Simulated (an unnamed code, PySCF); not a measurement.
This singlet lies 0.63 eV below the relaxed triplet at the level frozen-core CCSD(T)/cc-pVTZ // B3LYP-D3(BJ)/def2-TZVP (unnamed code).

```xyz
9

C      1.6520     0.0748     0.2496
Si     0.4230    -1.3635     0.4918
Si    -1.5727    -0.1440    -0.0935
H      2.6845    -0.2069     0.4571
H      1.5896     0.4582    -0.7758
H      1.3798     0.9196     0.8935
H     -1.3913     1.2875    -0.4638
H     -2.5262    -0.1988     1.0499
H     -2.2388    -0.8269    -1.2378
```

Charge 0, multiplicity 1.

Give the Mulliken and meta-Löwdin atomic charges from PySCF with PBE-D3(BJ)/def2-TZVP // B3LYP-D3(BJ)/def2-TZVP.


```tsv
atom	Mulliken (e)	meta-Löwdin (e)
C1	-0.47	-0.58
Si2	0.12	0.24
Si3	-0.02	0.12
H4	0.14	0.13
H5	0.14	0.14
H6	0.14	0.14
H7	-0.03	-0.08
H8	-0.02	-0.06
H9	-0.02	-0.06
```
